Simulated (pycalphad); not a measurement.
**Freezing of Cu-Mg alloys with rising Mg**

Source of the numbers: pycalphad with the COST 507 light-alloy database (1999); pressure 1 atm. The data set is of 1999 and partly superseded. Amounts are mole fractions of atoms.

Scheil-Gulliver runs (no diffusion in the solid, steps of 2 K) beside full equilibrium.

```
alloy              liquidus (K)  Scheil, half solid (K)  Scheil, 80 % solid (K)  Scheil, invariant end (K)  liquid left at that end  equilibrium solidus (K)
-----------------  ------------  ----------------------  ----------------------  -------------------------  -----------------------  -----------------------
Cu-2.161Mg (wt.%)          1286                    1212                    1012                        999                     0.19                     1041
Cu-3.295Mg (wt.%)          1243                    1126    at the invariant end                        999                     0.30                      999
Cu-4.474Mg (wt.%)             ?                       ?    at the invariant end                        999                        ?                      999
Cu-22.85Mg (wt.%)          1026                     922    at the invariant end                        825                     0.37                      826
```

What belongs in the gaps?


- Cu-4.474Mg (wt.%), liquidus (K): 1195
- Cu-4.474Mg (wt.%), Scheil, half solid (K): 1043
- Cu-4.474Mg (wt.%), liquid left at that end: 0.43
